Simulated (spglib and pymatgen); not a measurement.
A powder of Sr2ZnReO6 is tetragonal.

Simulated powder pattern, Cu Kα, λ = 1.54184 Å (kinematic, ideal powder, no thermal factors, no anomalous dispersion; the 18 strongest lines at most, above 1 %, up to 2θ = 90°):

| 2θ (°) | I/Imax (%) |
|---|---|
| 19.17 | 30 |
| 21.96 | 5.2 |
| 22.27 | 9.4 |
| 31.48 | 100 |
| 31.70 | 52 |
| 36.93 | 5.3 |
| 37.31 | 11 |
| 44.79 | 17 |
| 45.45 | 30 |
| 49.45 | 4.5 |
| 55.91 | 21 |
| 56.33 | 42 |
| 65.72 | 19 |
| 66.23 | 8.9 |
| 74.20 | 9.0 |
| 75.17 | 8.0 |
| 75.30 | 9.8 |
| 83.52 | 9.2 |

Index the lines and give the lattice centring and cell parameters.

Centring I, a = 5.6445 Å, b = 5.6445 Å, c = 8.0940 Å, α = 90.00°, β = 90.00°, γ = 90.00°. Lines: 19.17° (101), 21.96° (002), 22.27° (110), 31.48° (112), 31.70° (200), 36.93° (103), 37.31° (121)+(211), 44.79° (004), 45.45° (220), 49.45° (123)+(213), 55.91° (204), 56.33° (132)+(312), 65.72° (224), 66.23° (400), 74.20° (116), 75.17° (332), 75.30° (420)+(240), 83.52° (404). The structure behind the pattern has space group I4/m (No. 87); the lines alone need not fix it.

Coordinates from mp-548691 of the Materials Project (computed, not measured). By spglib and pymatgen, symprec 0.01 Å.
